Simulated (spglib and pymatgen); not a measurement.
Space group Pnma (No. 62); a = 7.321 Å, b = 7.090 Å, c = 5.579 Å, α = 90.00°, β = 90.00°, γ = 90.00°

| atom | site | symmetry | x | y | z |
|---|---|---|---|---|---|
| Dy | 4c | .m. | 0.0300 | 0.2500 | 0.6445 |
| Ga | 4c | .m. | 0.3840 | 0.2500 | 0.3568 |
| Pd | 8d | 1 | 0.1834 | 0.0516 | 0.0882 |

**Question.** How many optical modes are there at Γ, of which symmetry, and which show in IR and Raman spectra?

**Answer.** Point group mmm, 16 atoms in the primitive cell, 48 modes. Γ = 7Ag + 5B1g + 7B2g + 5B3g + 5Au + 7B1u + 5B2u + 7B3u. Acoustic: B1u + B2u + B3u. IR active: 6B1u + 4B2u + 6B3u. Raman active: 7Ag + 5B1g + 7B2g + 5B3g. Silent: 5Au. (Labels as in phonopy's character tables, standard setting.)

Coordinates from mp-1189769 of the Materials Project (computed, not measured). Worked out with spglib and pymatgen to 0.01 Å.
